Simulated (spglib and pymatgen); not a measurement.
Simulated powder pattern, Cu Kα1, λ = 1.54056 Å (kinematic, ideal powder, no thermal factors, no anomalous dispersion; the 14 strongest lines at most, above 1 %, up to 2θ = 90°):

```json
[
 {"2θ (°)": "31.22", "I/Imax (%)": "100"},
 {"2θ (°)": "31.53", "I/Imax (%)": "91"},
 {"2θ (°)": "31.59", "I/Imax (%)": "92"},
 {"2θ (°)": "31.65", "I/Imax (%)": "97"},
 {"2θ (°)": "31.68", "I/Imax (%)": "93"},
 {"2θ (°)": "31.76", "I/Imax (%)": "92"},
 {"2θ (°)": "44.86", "I/Imax (%)": "65"},
 {"2θ (°)": "45.07", "I/Imax (%)": "66"},
 {"2θ (°)": "45.82", "I/Imax (%)": "58"},
 {"2θ (°)": "55.68", "I/Imax (%)": "22"},
 {"2θ (°)": "56.01", "I/Imax (%)": "21"},
 {"2θ (°)": "56.14", "I/Imax (%)": "21"},
 {"2θ (°)": "56.35", "I/Imax (%)": "20"},
 {"2θ (°)": "56.36", "I/Imax (%)": "22"}
]
```

### Question
Which structure gives this pattern?
(A) CuClF10, P2₁/c (No. 14), a = 4.3768 Å, b = 8.8262 Å, c = 8.1123 Å, α = γ = 90.00°, β = 97.14°
(B) CuAgF3, P-1 (No. 2), a = 5.6456 Å, b = 5.6619 Å, c = 8.0396 Å, α = 89.46°, β = 89.74°, γ = 88.84°
(C) CsCu2F6, I4₁/amd, origin choice 1 (No. 141), a = b = 7.2730 Å, c = 10.0154 Å, α = β = γ = 90.00°
(D) K2AgF4, P2₁/c (No. 14), a = 3.7382 Å, b = 10.1462 Å, c = 6.3786 Å, α = γ = 90.00°, β = 91.37°

### Answer
B, CuAgF3, P-1 (No. 2), a = 5.6456 Å, b = 5.6619 Å, c = 8.0396 Å, α = 89.46°, β = 89.74°, γ = 88.84°

Other candidates: K2AgF4, DFT-relaxed, Materials Project mp-1104293; CuClF10, DFT-relaxed, Materials Project mp-29279; CsCu2F6, DFT-relaxed, Materials Project mp-14581.

Coordinates from mp-1188802 of the Materials Project (computed, not measured). By spglib and pymatgen, symprec 0.01 Å.
